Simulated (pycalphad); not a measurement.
An equivalent pycalphad script:

```python
from pycalphad import Database, equilibrium, calculate, variables as v
import numpy as np
db = Database('COST507.tdb')
comps = ['CU', 'NI', 'VA']
phases = ['FCC_A1', 'LIQUID']
eq = equilibrium(db, comps, phases, {v.X('NI'): 0.024, v.T: np.arange(1950, 499, -50), v.P: 101325, v.N: 1}, output=['HM', 'SM'])
```

All values are pycalphad results on the COST 507 light-alloy database (1999) (1 atm), not direct measurements. These are 1990s assessments: newer ones move some temperatures and phases. Phase fractions are per mole of atoms. Diffusion is slow at the low end, where real alloys seldom reach equilibrium.

Results at three of the temperatures:

```
T = 1700.00 K, P = 101325 Pa, N = 1 mol of atoms
G = -102449 J/mol, H = 53790 J/mol, S = 91.91 J/(mol K)  (SER reference)
chemical potentials (J/mol): Cu -101592, Ni -137305
phase             fraction      x(Cu)      x(Ni)
LIQUID              1.0000     0.9760     0.0240
```

```
T = 1300.00 K, P = 101325 Pa, N = 1 mol of atoms
G = -67986 J/mol, H = 27821 J/mol, S = 73.70 J/(mol K)  (SER reference)
chemical potentials (J/mol): Cu -67317, Ni -95161
phase             fraction      x(Cu)      x(Ni)
FCC_A1              1.0000     0.9760     0.0240
```

```
T = 1000.00 K, P = 101325 Pa, N = 1 mol of atoms
G = -46982 J/mol, H = 19058 J/mol, S = 66.04 J/(mol K)  (SER reference)
chemical potentials (J/mol): Cu -46520, Ni -65783
phase             fraction      x(Cu)      x(Ni)
FCC_A1              1.0000     0.9760     0.0240
```

Changes of the phase set, refined by bisection:

```tsv
T (°C)	phases above	phases below
1099.3	liquid	fcc + liquid
1094.2	fcc + liquid	fcc
```

FCC_A1 is fcc.
